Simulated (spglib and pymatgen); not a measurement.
An unreduced description of a crystal follows.

```xyz
29
Lattice="-10.2902 -5.6082 3.2182 6.1228 4.3373 4.1890 8.1863 12.3096 1.7329" Properties=species:S:1:pos:R:3 pbc="T T T"
Al     3.9806     6.0567     2.3987
Al     8.1527    12.1409     3.3944
Al     6.1500    11.5301     6.9539
Al    -0.6566     4.0490     7.0196
Al     1.7664     4.7257     5.9096
Al    -3.7261     1.3768     5.4583
Al    -0.4094     3.1844     4.4210
Al     8.6225    12.8777     6.1807
Al     1.5081     4.7092     3.1720
Al     7.1610     8.3097     4.5747
Al    -8.4064    -4.2523     3.6307
Al     2.5141     2.3443     4.1502
Al    -4.4594    -1.4563     6.3311
Al     5.0832     6.5334     4.8723
Al    -5.0897    -2.4446     2.5934
Al     5.6801    10.7933     4.1676
Pt     4.8304     8.4250     3.2832
Pt     3.7986     4.4388     4.5112
Pt    -0.3147     5.6209     4.8923
Pt    -1.3465     1.6347     6.1203
Pt     0.7372     2.2702     2.4168
Pt    -4.4079    -0.5339     4.0259
Pt     7.8918    10.5937     5.3777
Ti     0.9640     6.8180     7.5443
Ti    -6.5073    -2.7294     4.9605
Ti     4.5294     8.7611     6.4293
Ti    -2.3084     1.6616     3.0913
Ti     2.4079     7.2583     4.9779
Ti    -3.0374     3.9835     4.8067
```

Question: Find the space group, the conventional cell and the occupied Wyckoff positions.

Answer: Cubic, point group m-3m, Pearson symbol cF116; the primitive cell holds 29 atoms. Sites, in one of the equivalent choices of origin:

Space group Fm-3m (No. 225); a = 12.153 Å, b = 12.153 Å, c = 12.153 Å, α = 90.00°, β = 90.00°, γ = 90.00°

```
atom  site  symmetry       x       y       z
----  ----  --------  ------  ------  ------
Ti     24e      4m.m  0.0000  0.0000  0.1732
Al     32f       .3m  0.1612  0.1612  0.1612
Al     32f       .3m  0.3799  0.3799  0.3799
Pt     24d      m.mm  0.0000  0.2500  0.2500
Pt      4b      m-3m  0.5000  0.5000  0.5000
```

The structure is the DFT-relaxed one (GGA, GGA+U or r2SCAN) of Materials Project entry mp-978976. By spglib and pymatgen, symprec 0.01 Å.
